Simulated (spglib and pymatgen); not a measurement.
Space group I-42d (No. 122); a = b = 9.011 Å, c = 8.984 Å, α = β = γ = 90.00°

```json
[
 {"atom": "Nd", "site": "8d", "symmetry": ".2.", "x": "0.1268", "y": "0.2500", "z": "0.1250"},
 {"atom": "Eu", "site": "4b", "symmetry": "-4..", "x": "0.0000", "y": "0.0000", "z": "0.5000"},
 {"atom": "Se", "site": "16e", "symmetry": "1", "x": "0.1754", "y": "0.5744", "z": "0.0560"}
]
```

Problem. List the spots of the zero-order Laue zone for the beam along [210].

Solution. one of each Friedel pair, out to 0.61 1/Å (kinematic intensities, thin crystal, no double diffraction; above 0.5 % of the strongest):

```tsv
hkl	g (1/Å)	d (Å)	I (%)
1 -2 1	0.272	3.677	44
1 -2 -1	0.272	3.677	44
1 -2 3	0.416	2.404	100
1 -2 -3	0.416	2.404	100
004	0.445	2.246	10
2 -4 0	0.496	2.015	86
2 -4 2	0.544	1.838	49
2 -4 -2	0.544	1.838	49
1 -2 5	0.609	1.641	6.2
1 -2 -5	0.609	1.641	6.2
```

The structure is the DFT-relaxed one (GGA, GGA+U or r2SCAN) of Materials Project entry mp-36407. (spglib and pymatgen; tolerance 0.01 Å.)
